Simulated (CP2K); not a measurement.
2-isocyanooxazole has these distinct N atoms: N2 (bonded to 2 C) and N4 (bonded to 2 C).

```xyz
9

C     3.3131   -0.4485    0.0608
N     2.1325   -0.3195    0.0084
C     0.7850   -0.1860   -0.0633
N    -0.0551   -0.8594   -0.8002
C    -1.2905   -0.3135   -0.4692
C    -1.1239    0.6723    0.4579
O     0.2233    0.7732    0.7387
H    -2.2080   -0.6715   -0.9227
H    -1.7764    1.3529    0.9895
```

Their partial N K spectra (CP2K XAS_TDP, all-electron GAPW, PBEh(45%), aug-cc-pVDZ, TDA, GW2X-corrected core level, no relativity) are given in random order, each times the number of alike atoms.

Gaussian full width 0.5 eV, oscillator strength per eV, alike atoms added, rows of zeros left out:

| E (eV) | curve 1 | curve 2 |
| --- | --- | --- |
| 399.75 | 0.002 | 0.000 |
| 400.00 | 0.025 | 0.000 |
| 400.25 | 0.079 | 0.000 |
| 400.50 | 0.065 | 0.000 |
| 400.75 | 0.013 | 0.000 |
| 401.00 | 0.001 | 0.000 |
| 401.50 | 0.000 | 0.003 |
| 401.75 | 0.000 | 0.028 |
| 402.00 | 0.000 | 0.083 |
| 402.25 | 0.000 | 0.086 |
| 402.50 | 0.000 | 0.029 |
| 402.75 | 0.000 | 0.003 |
| 403.25 | 0.001 | 0.000 |
| 403.50 | 0.005 | 0.000 |
| 403.75 | 0.011 | 0.000 |
| 404.00 | 0.005 | 0.000 |
| 404.25 | 0.002 | 0.000 |
| 404.50 | 0.004 | 0.002 |
| 404.75 | 0.003 | 0.017 |
| 405.00 | 0.001 | 0.045 |
| 405.25 | 0.003 | 0.031 |
| 405.50 | 0.008 | 0.005 |
| 405.75 | 0.009 | 0.000 |
| 406.00 | 0.012 | 0.001 |
| 406.25 | 0.027 | 0.001 |
| 406.50 | 0.031 | 0.002 |
| 406.75 | 0.011 | 0.012 |
| 407.00 | 0.007 | 0.021 |
| 407.25 | 0.023 | 0.011 |
| 407.50 | 0.026 | 0.004 |
| 407.75 | 0.016 | 0.004 |
| 408.00 | 0.019 | 0.007 |
| 408.25 | 0.017 | 0.008 |
| 408.50 | 0.013 | 0.003 |
| 408.75 | 0.009 | 0.003 |
| 409.00 | 0.005 | 0.007 |
| 409.25 | 0.006 | 0.007 |
| 409.50 | 0.008 | 0.007 |
| 409.75 | 0.007 | 0.006 |
| 410.00 | 0.005 | 0.004 |
| 410.25 | 0.004 | 0.005 |
| 410.50 | 0.005 | 0.007 |
| 410.75 | 0.003 | 0.014 |
| 411.00 | 0.002 | 0.017 |

Question: Which curve belongs to which atom?

Curve 1: N4 (bonded to 2 C), leading line at 400.34 eV (f = 0.046 an atom), ionisation energy 406.54 eV, term value 6.20 eV. Curve 2: N2 (bonded to 2 C), leading line at 402.00 eV (f = 0.023 an atom), ionisation energy 407.66 eV, term value 5.66 eV. The leading line of an atom is its first one with 35 % of the strongest within 2.5 eV of its lowest line over the strength cut. A line lies at the core ionisation energy, which rises as an atom loses charge to its neighbours or to a π system, less the term value, which is large for a low π* or σ* orbital with weight on that atom.

Measured cost: 30 s on 2 threads of Arm Neoverse V1, shared host (CP2K, core-level spectrum, PBEh(45%), all-electron, C4H2N2O, 9 atoms, basis aug-cc-pVDZ).

[Banner, clock and machine lines of the logs are left out without a mark of their own.]

[Logs are printed without paths, hosts, clocks, repeated set-up lines and the standing remarks that a program may print on its own settings, such as how far it seeks lower states.]

[Hosts, paths, dates, database ids (printed as entryN), source tags and the programs' standing remarks are cut or masked in the printed files.]
